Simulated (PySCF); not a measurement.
Gas-phase reaction: 2 SnS + 2 O2 = Sn2O2 + 2 SO

Energies from PySCF (xtb for GFN2), thermal terms from the rigid-rotor harmonic-oscillator model, ideal gas at 1 bar. † marks an energy on the PBE0/def2-TZVP geometry and frequencies; other levels use their own. MP2 freezes the core. Open shells (unrestricted): O2 (multiplicity 3), SO (multiplicity 3); the rest are closed-shell singlets. GFN2 has no spin-polarisation term. Sn: scalar-relativistic def2 core potential, no spin-orbit coupling. Sn2O2: computed as isolated molecules; such fragments, hydroxides, amides, oligomers or adducts are transient or little studied in the gas. MP2 isn't extrapolated to the basis-set limit; its ΔH°(298 K) is -347.5 kJ in def2-SVP and -485.7 kJ in def2-TZVPP. The harmonic model lacks anharmonicity and excited electronic states, which grow with temperature; levels with a mode under 35 cm⁻¹ are left out.

ΔH° and ΔS° at 298 K: BLYP/def2-TZVP† -412 kJ, -139 J/K; GFN2-xTB -711 kJ, -127 J/K; MP2/def2-SVP† -347 kJ, -139 J/K; MP2/def2-TZVPP† -486 kJ, -139 J/K.

### Question
With the heat capacities included, give log10 K (1 bar) at 500, 1200, 1800, 2000, 2500 K from BLYP/def2-TZVP†, GFN2-xTB, MP2/def2-SVP†, MP2/def2-TZVPP†.

### Answer
| T (K) | BLYP/def2-TZVP† | GFN2-xTB | MP2/def2-SVP† | MP2/def2-TZVPP† |
|---|---|---|---|---|
| 500 | 35.8 | 67.7 | 29.1 | 43.5 |
| 1200 | 10.9 | 24.7 | 8.1 | 14.1 |
| 1800 | 5.1 | 14.5 | 3.2 | 7.2 |
| 2000 | 3.9 | 12.5 | 2.2 | 5.8 |
| 2500 | 1.8 | 8.9 | 0.5 | 3.4 |
